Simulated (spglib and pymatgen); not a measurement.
**NaFe2(MoO4)3 in P-1**

Space group P-1 (No. 2); a = 6.974 Å, b = 6.997 Å, c = 11.921 Å, α = 76.65°, β = 76.59°, γ = 88.27°

| atom | site | symmetry | x | y | z |
|---|---|---|---|---|---|
| Na | 2i | 1 | 0.8197 | 0.3976 | 0.1320 |
| Fe | 2i | 1 | 0.3022 | 0.2973 | 0.4089 |
| Fe | 2i | 1 | 0.3293 | 0.6924 | 0.1886 |
| Mo | 2i | 1 | 0.7525 | 0.2453 | 0.5000 |
| Mo | 2i | 1 | 0.1950 | 0.2011 | 0.7433 |
| Mo | 2i | 1 | 0.3473 | 0.2501 | 0.1070 |
| O | 2i | 1 | 0.3566 | 0.3687 | 0.2324 |
| O | 2i | 1 | 0.3081 | 0.9947 | 0.1654 |
| O | 2i | 1 | 0.1510 | 0.3455 | 0.0429 |
| O | 2i | 1 | 0.2761 | 0.6008 | 0.3929 |
| O | 2i | 1 | 0.2608 | 0.2638 | 0.5803 |
| O | 2i | 1 | 0.3789 | 0.2961 | 0.8007 |
| O | 2i | 1 | 0.4232 | 0.7049 | 0.0022 |
| O | 2i | 1 | 0.0052 | 0.2610 | 0.4215 |
| O | 2i | 1 | 0.6025 | 0.3237 | 0.3947 |
| O | 2i | 1 | 0.8245 | 0.0550 | 0.2080 |
| O | 2i | 1 | 0.3188 | 0.0023 | 0.4226 |
| O | 2i | 1 | 0.0297 | 0.6783 | 0.2057 |

**Question.** Expand the sites to the full conventional cell.

**Answer.** 36 atoms, in fractional coordinates:

| atom | x | y | z |
|---|---|---|---|
| Na | 0.1803 | 0.6024 | 0.8680 |
| Na | 0.8197 | 0.3976 | 0.1320 |
| Fe | 0.3022 | 0.2973 | 0.4089 |
| Fe | 0.6978 | 0.7027 | 0.5911 |
| Fe | 0.3293 | 0.6924 | 0.1886 |
| Fe | 0.6707 | 0.3076 | 0.8114 |
| Mo | 0.2475 | 0.7547 | 0.5000 |
| Mo | 0.7525 | 0.2453 | 0.5000 |
| Mo | 0.1950 | 0.2011 | 0.7433 |
| Mo | 0.8050 | 0.7989 | 0.2567 |
| Mo | 0.3473 | 0.2501 | 0.1070 |
| Mo | 0.6527 | 0.7499 | 0.8930 |
| O | 0.3566 | 0.3687 | 0.2324 |
| O | 0.6434 | 0.6313 | 0.7676 |
| O | 0.3081 | 0.9947 | 0.1654 |
| O | 0.6919 | 0.0053 | 0.8346 |
| O | 0.1510 | 0.3455 | 0.0429 |
| O | 0.8490 | 0.6545 | 0.9571 |
| O | 0.2761 | 0.6008 | 0.3929 |
| O | 0.7239 | 0.3992 | 0.6071 |
| O | 0.2608 | 0.2638 | 0.5803 |
| O | 0.7392 | 0.7362 | 0.4197 |
| O | 0.3789 | 0.2961 | 0.8007 |
| O | 0.6211 | 0.7039 | 0.1993 |
| O | 0.4232 | 0.7049 | 0.0022 |
| O | 0.5768 | 0.2951 | 0.9978 |
| O | 0.0052 | 0.2610 | 0.4215 |
| O | 0.9948 | 0.7390 | 0.5785 |
| O | 0.3975 | 0.6763 | 0.6053 |
| O | 0.6025 | 0.3237 | 0.3947 |
| O | 0.1755 | 0.9450 | 0.7920 |
| O | 0.8245 | 0.0550 | 0.2080 |
| O | 0.3188 | 0.0023 | 0.4226 |
| O | 0.6812 | 0.9977 | 0.5774 |
| O | 0.0297 | 0.6783 | 0.2057 |
| O | 0.9703 | 0.3217 | 0.7943 |

Coordinates from mp-556765 of the Materials Project (computed, not measured). By spglib and pymatgen, symprec 0.01 Å.
